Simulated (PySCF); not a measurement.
Gas-phase reaction: InCl + Cl₂ = InCl₃

Computed with PySCF and rigid-rotor harmonic-oscillator thermochemistry at 1 bar. † marks an energy on the PBE0/def2-TZVP geometry and frequencies; other levels use their own. All species are closed-shell singlets. In: scalar-relativistic def2 core potential, no spin-orbit coupling.

PBE/def2-SVP gives ΔH°(298 K) = -280 kJ.

**Question.** What do PBE0/def2-SVP†, M06-2X/def2-TZVP†, ωB97X-V/def2-TZVP† give?

**Answer.** PBE0/def2-SVP†: -307 kJ; M06-2X/def2-TZVP†: -311 kJ; ωB97X-V/def2-TZVP†: -312 kJ. For scale, ΔH°(298 K) is -280 kJ at this level, -301 kJ at ωB97M-V/def2-TZVP†, and runs from -359 to -192 kJ over the 18 levels computed († marks an energy on the PBE0/def2-TZVP geometry).
